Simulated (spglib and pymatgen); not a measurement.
## Zr2Au in I4/mmm

Space group I4/mmm (No. 139); a = b = 3.300 Å, c = 11.651 Å, α = β = γ = 90.00°

```tsv
atom	site	symmetry	x	y	z
Zr	4e	4mm	0.0000	0.0000	0.3403
Au	2a	4/mmm	0.0000	0.0000	0.0000
```

Problem. Do the factor-group analysis of the Γ-point phonons.

Solution. Point group 4/mmm, 3 atoms in the primitive cell, 9 modes. Γ = A1g + Eg + 2A2u + 2Eu. Acoustic: A2u + Eu. IR active: A2u + Eu. Raman active: A1g + Eg. Silent: none. (Labels as in phonopy's character tables, standard setting.)

The structure is the DFT-relaxed one (GGA, GGA+U or r2SCAN) of Materials Project entry mp-2348. (spglib and pymatgen; tolerance 0.01 Å.)
